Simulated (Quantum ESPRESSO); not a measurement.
```xyz
4
Lattice="3.9953 0.0000 0.0000 -1.9976 3.4600 0.0000 0.0000 0.0000 6.6113" Properties=species:S:1:pos:R:3 pbc="T T T"
Cd     0.0000     2.3067     0.0372
Zn     1.9976     1.1533     3.3012
S      0.0000     2.3067     2.5853
S      1.9976     1.1533     5.6460
```
The cell was made here from a computed Materials Project entry: one of 2 Zn replaced by Cd, cell and atoms relaxed (PBE without dispersion, pw.x of a modified build of Quantum ESPRESSO, symmetry kept). The parent is ZnS in P6₃mc. The swapped cell is a model, not a known phase. Stability against distortions was not tested.

A lattice sum over point charges, one formal value an element (Zn +2, S -2, Cd +2), with no Sternheimer factor, costs far less than a self-consistent run. Taken along the main axis of each site's self-consistent tensor, it gives:

```
site         V along that axis, point charges (a.u.)
-----------  ---------------------------------------
Cd (atom 1)                                   -0.010
Zn (atom 2)                                    0.002
S1 (atom 3)                                   -0.008
S2 (atom 4)                                    0.017
```

Q: How do the values of a PBE PAW density (pw.x of Quantum ESPRESSO, JTH datasets) with the all-electron reconstruction of Petrilli and co-workers compare?

A: 
```csv
site,"Vzz, PAW (a.u.)",PAW over point charges
Cd,-0.040,4.0
Zn,-0.088,–
S1,-0.105,12
S2,0.280,16
```
  Cores are frozen. Against all-electron runs on small test molecules, this scheme's |Vzz| missed by +4 % on Zn, −3 % on S. Cd had no test against all-electron runs.
